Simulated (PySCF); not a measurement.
Gas-phase reaction: 2 AlH + 2 NH3 + 3 F2 ⇌ 2 AlF3.NH3 + H2

Computed with PySCF and rigid-rotor harmonic-oscillator thermochemistry at 1 bar. † marks an energy on the PBE0/def2-TZVP geometry and frequencies; other levels use their own. CCSD(T) freezes the core. 6-31G* has spherical d functions here. All species are closed-shell singlets. B3LYP is the form with VWN-RPA correlation. Adducts (AlF3.NH3) have no counterpoise correction, and HF, PBE, BLYP, B3LYP and PBE0 lack dispersion. AlF3.NH3: computed as isolated molecules; such fragments, hydroxides, amides, oligomers or adducts are transient or little studied in the gas. CCSD(T) isn't extrapolated to the basis-set limit. Warning, point group unlike the PBE0 one: AlF3.NH3 (PBE/def2-SVP).

```json
[
 {"level": "B3LYP/6-31G*", "ΔH°(298 K), kJ": "-3088"},
 {"level": "CCSD(T)/def2-SVP†", "ΔH°(298 K), kJ": "-3156"},
 {"level": "M06-2X/def2-TZVP†", "ΔH°(298 K), kJ": "___"},
 {"level": "PBE/def2-SVP", "ΔH°(298 K), kJ": "___"},
 {"level": "ωB97M-V/def2-TZVP†", "ΔH°(298 K), kJ": "-3192"}
]
```

**Question.** Complete the blanks.

**Answer.** 
- M06-2X/def2-TZVP†, ΔH°(298 K), kJ: -3293
- PBE/def2-SVP, ΔH°(298 K), kJ: -3036
